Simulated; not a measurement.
Reaction: SiH2I2 (SMILES I[SiH2]I) → SiH2I (SMILES [SiH2]I, doublet) + I (doublet) (the I-Si bond breaks)
Each species at its own B3LYP-D3(BJ)/def2-TZVP minimum.

Total energies in hartree. Radicals and triplets start from unrestricted determinants; spin-orbit coupling is neglected. Cores are frozen in correlated methods (noble-gas shells, and filled d and f shells in the p block). Past Kr the def2 sets carry scalar-relativistic core potentials. Spin-orbit terms, left out, reach several kcal/mol for Br and I, and more for heavier atoms.

```tsv
species	HF/def2-TZVPP	CCSD(T)/def2-TZVPP	HF/def2-QZVPP	CCSD(T)/def2-QZVPP	CCSD(T)/def2-SVP	CCSDT(Q)/def2-SVP
1: SiH2I2 (diiodosilane, SMILES I[SiH2]I)	-883.51038	-883.96716	-883.52185	-884.02934	-883.71768	-883.71914
2: SiH2I (SMILES [SiH2]I, doublet)	-586.76672	-587.05282	-586.77689	-587.09100	-586.86705	-586.86824
3: I (doublet)	-296.65857	-296.79430	-296.65973	-296.81374	-296.74085	-296.74112
```

Task: Work out the bond dissociation energy (electronic) in kcal/mol: take Hartree-Fock from def2-QZVPP, extrapolate the CCSD(T) correlation energy as X^-3 (X = 3, 4), and add CCSDT(Q) - CCSD(T) in def2-SVP. 1 hartree = 627.51 kcal/mol.

Result: 
Species 1: correlation (64·(-0.50749) - 27·(-0.45678))/37 = -0.54449; step -0.00146; E1 = -883.52185 + (-0.54449) + (-0.00146) = -884.06780
Species 2: correlation (64·(-0.31411) - 27·(-0.28610))/37 = -0.33455; step -0.00119; E2 = -586.77689 + (-0.33455) + (-0.00119) = -587.11263
Species 3: correlation (64·(-0.15401) - 27·(-0.13573))/37 = -0.16735; step -0.00027; E3 = -296.65973 + (-0.16735) + (-0.00027) = -296.82735
-1·E1 +1·E2 +1·E3 = 0.12782 hartree = 80.2 kcal/mol.
